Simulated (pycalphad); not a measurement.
An equivalent pycalphad script:

```python
from pycalphad import Database, equilibrium, calculate, variables as v
import numpy as np
db = Database('COST507.tdb')
comps = ['NB', 'TI', 'VA']
phases = ['BCC_A2', 'HCP_A3', 'LIQUID']
eq = equilibrium(db, comps, phases, {v.X('TI'): 0.344, v.T: np.arange(3000, 499, -75), v.P: 101325, v.N: 1}, output=['HM', 'SM'])
```

All values are pycalphad results on the COST 507 light-alloy database (1999) (1 atm), not direct measurements. These are 1990s assessments: newer ones move some temperatures and phases. Phase fractions are per mole of atoms. Diffusion is slow at the low end, where real alloys seldom reach equilibrium.

Results at three of the temperatures:

```
T = 2250.00 K, P = 101325 Pa, N = 1 mol of atoms
G = -159586 J/mol, H = 64768 J/mol, S = 99.71 J/(mol K)  (SER reference)
chemical potentials (J/mol): Nb -157518, Ti -163531
phase             fraction      x(Nb)      x(Ti)
BCC_A2              1.0000     0.6560     0.3440
```

```
T = 1950.00 K, P = 101325 Pa, N = 1 mol of atoms
G = -130451 J/mol, H = 53767 J/mol, S = 94.47 J/(mol K)  (SER reference)
chemical potentials (J/mol): Nb -129254, Ti -132733
phase             fraction      x(Nb)      x(Ti)
BCC_A2              1.0000     0.6560     0.3440
```

```
T = 1425.00 K, P = 101325 Pa, N = 1 mol of atoms
G = -83453 J/mol, H = 36644 J/mol, S = 84.28 J/(mol K)  (SER reference)
chemical potentials (J/mol): Nb -83636, Ti -83105
phase             fraction      x(Nb)      x(Ti)
BCC_A2              1.0000     0.6560     0.3440
```

Changes of the phase set, refined by bisection:

| T (°C) | phases above | phases below |
|---|---|---|
| 2172.5 | LIQUID | BCC_A2 + LIQUID |
| 2062.7 | BCC_A2 + LIQUID | BCC_A2 |
| 542.9 | BCC_A2 | BCC_A2 + HCP_A3 |

BCC_A2 is bcc; HCP_A3 is hcp.
